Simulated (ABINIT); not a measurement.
# A self-consistent single point of FeSi2 (P1, 3 atoms in the cell) with ABINIT

Method: LDA (PW92), norm-conserving pseudopotentials (PseudoDojo nc-sr-04 LDA standard) (plane waves; ABINIT).

Input:

```
# FeSi2, PseudoDojo nc-sr-04 LDA standard
pp_dirpath "./"
pseudos "Fe.upf, Si.upf"
acell 3*1.0
rprim
         5.0633510756    0.0000000000    0.0000000000
         0.0000000000    5.0633510756    0.0000000000
         0.0000000000    0.0000000000    9.6468062018
natom 3
ntypat 2
znucl 26 14
typat 1 2 2
xred
         0.0060460000    0.0079700000    0.0151280000
         0.5169580000    0.5306750000    0.7149430000
         0.4769960000    0.4613550000    0.2699290000
ecut 90 Ry
ixc 7
occopt 7
tsmear 0.00367493
nband 17
kptopt 1
ngkpt 9 9 5
nshiftk 1
shiftk 0 0 0
nstep 60
tolvrs 1.0e-10
prtwf 0
prtden 0
prtvol 1
```

Output, abridged:

```
 Symmetries : space group P1 (#  1); Bravais aP (primitive triclinic)

 -outvars: echo values of preprocessed input variables --------
            acell      1.0000000000E+00  1.0000000000E+00  1.0000000000E+00 Bohr
             ecut      4.50000000E+01 Hartree
              ixc           7
         kptrlatt        9    0    0      0    9    0      0    0    5
          kptrlen      4.55701597E+01
            natom           3
            nband          17
            ngfft          32      32      60
             nkpt         203
            nstep          60
             nsym           1
           ntypat           2
           occopt           7
            rprim      5.0633510756E+00  0.0000000000E+00  0.0000000000E+00
                       0.0000000000E+00  5.0633510756E+00  0.0000000000E+00
                       0.0000000000E+00  0.0000000000E+00  9.6468062018E+00
          spgroup           1
           tolvrs      1.00000000E-10
           tsmear      3.67493000E-03 Hartree
            typat      1  2  2
             xred      6.0460000000E-03  7.9700000000E-03  1.5128000000E-02
                       5.1695800000E-01  5.3067500000E-01  7.1494300000E-01
                       4.7699600000E-01  4.6135500000E-01  2.6992900000E-01
            znucl       26.00000   14.00000

== DATASET  1 ==================================================================

 Exchange-correlation functional for the present dataset will be:
  LDA: Perdew-Wang 92 LSD fit to Ceperley-Alder data - ixc=7
 Citation for XC functional:
  J.P.Perdew and Y.Wang, PRB 45, 13244 (1992)

 Real(R)+Recip(G) space primitive vectors, cartesian coordinates (Bohr,Bohr^-1):
 R(1)=  5.0633511  0.0000000  0.0000000  G(1)=  0.1974977  0.0000000  0.0000000
 R(2)=  0.0000000  5.0633511  0.0000000  G(2)=  0.0000000  0.1974977  0.0000000
 R(3)=  0.0000000  0.0000000  9.6468062  G(3)=  0.0000000  0.0000000  0.1036613
 Unit cell volume ucvol=  2.4732023E+02 bohr^3
 Angles (23,13,12)=  9.00000000E+01  9.00000000E+01  9.00000000E+01 degrees

 getcut: wavevector=  0.0000  0.0000  0.0000  ngfft=  32  32  60
         ecut(hartree)=     45.000   => boxcut(ratio)=   2.05966

12 -1012 2 -1 1408                            pspcod,pspxc,lmax,lloc,mmax
     nproj     2     2     2

12 -1012 2 -1 1510                            pspcod,pspxc,lmax,lloc,mmax
     nproj     2     2     2

   6.83648493E+02                                ecore*ucvol(ha*bohr**3)

 newkpt: prtvol=0 or 1, do not print more k-points.
_setup2: Arith. and geom. avg. npw (full set) are    3566.383    3566.370

--- !BeginCycle
solver: {iscf: 7, nstep: 60, nline: 4, wfoptalg: 0, }
tolerances: {tolvrs: 1.00E-10, }
...

     iter   Etot(hartree)      deltaE(h)  residm     vres2
 ETOT  1  -133.40249508895    -1.334E+02 2.115E-01 3.041E+02
 ETOT  2  -132.48911595792     9.134E-01 4.792E-02 9.516E+03
 ETOT  3  -133.14627870754    -6.572E-01 1.902E-02 4.891E+03
 ETOT  4  -133.80961401406    -6.633E-01 1.112E-02 8.079E+01
 ETOT  5  -133.81986983360    -1.026E-02 7.826E-03 7.076E+00
 ETOT  6  -133.82045496268    -5.851E-04 1.863E-03 4.100E+00
   [... 3 lines left out ...]
 ETOT 10  -133.82109416707    -1.387E-08 5.346E-04 3.130E-06
 ETOT 11  -133.82109416758    -5.125E-10 6.135E-04 3.721E-08
 ETOT 12  -133.82109416762    -3.351E-11 2.735E-04 2.668E-09
 ETOT 13  -133.82109416762    -2.757E-12 4.155E-04 1.370E-09
 ETOT 14  -133.82109416762     3.979E-13 1.759E-04 1.617E-12

 At SCF step   14       vres2   =  1.62E-12 < tolvrs=  1.00E-10 =>converged.

 Cartesian components of stress tensor (hartree/bohr^3)
  sigma(1 1)=  1.62590080E-04  sigma(3 2)= -1.54479209E-04
  sigma(2 2)=  1.68743051E-04  sigma(3 1)= -9.68774322E-05
  sigma(3 3)=  8.60559271E-05  sigma(2 1)= -3.62076462E-05

 ----iterations are completed or convergence reached----

 reduced coordinates (array xred) for    3 atoms
       0.006046000000      0.007970000000      0.015128000000
       0.516958000000      0.530675000000      0.714943000000
       0.476996000000      0.461355000000      0.269929000000
 cartesian forces (eV/Angstrom) at end:
    1     -0.40355089860233    -0.59054802434431    -1.55514339119048
    2     -0.10046716103738    -0.19136349154038     1.54036998242364
    3      0.50401805963971     0.78191151588469     0.01477340876684
 frms,max,avg= 8.3100760E-01 1.5551434E+00  -8.396E-08  4.747E-07  2.373E-07 e/A
 length scales=  1.000000000000  1.000000000000  1.000000000000 bohr
              =  0.529177208590  0.529177208590  0.529177208590 angstroms
 Fermi (or HOMO) energy (hartree) =   0.40457   Average Vxc (hartree)=  -0.45051
 Eigenvalues (hartree) for nkpt= 203  k points:
 kpt#   1, nband= 17, wtk=  0.00247, kpt=  0.0000  0.0000  0.0000 (reduced coord)
  -2.76449   -1.53480   -1.53315   -1.52866   -0.10565    0.07129    0.11455    0.27601
   0.34162    0.35342    0.35599    0.38930    0.57454    0.57599    0.64605    0.66558
   0.70028
      occupation numbers for kpt#   1
   2.00000    2.00000    2.00000    2.00000    2.00000    2.00000    2.00000    2.00000
   2.00000    2.00000    2.00000    2.00000    0.00000    0.00000    0.00000    0.00000
   0.00000
 prteigrs : prtvol=0 or 1, do not print more k-points.

--- !EnergyTerms
comment             : Components of total free energy in Hartree
kinetic             :  6.08029810127697E+01
hartree             :  5.57554994744791E+01
xc                  : -2.08709888638117E+01
Ewald energy        : -7.02572105347110E+01
psp_core            :  2.76422394583091E+00
local_psp           : -1.56087827853316E+02
non_local_psp       : -5.92758847631112E+00
internal            : -1.33820911295070E+02
'-kT*entropy'       : -1.82872549058110E-04
total_energy        : -1.33821094167619E+02
total_energy_eV     : -3.64145716196030E+03
band_energy         : -1.09339483870745E+01
...

-Cartesian components of stress tensor (GPa)         [Pressure= -4.0933E+00 GPa]
- sigma(1 1)=  4.78356450E+00  sigma(3 2)= -4.54493447E+00
- sigma(2 2)=  4.96459112E+00  sigma(3 1)= -2.85023198E+00
- sigma(3 3)=  2.53185236E+00  sigma(2 1)= -1.06526555E+00

 Calculation completed.
```

The run converged in 14 iterations.

The starting cell comes from a database of computed structures (which also holds hypothetical and non-ambient phases and stackings), without a prior relaxation at this level. Its atoms were displaced at random from the sites of space group no. 123. Spin polarisation is off. With a pressure of about -4 GPa the cell is away from its equilibrium volume at this level. Forces in this geometry exceed 1 eV/Å.

Cost on one core of a shared machine: roughly 8 min.
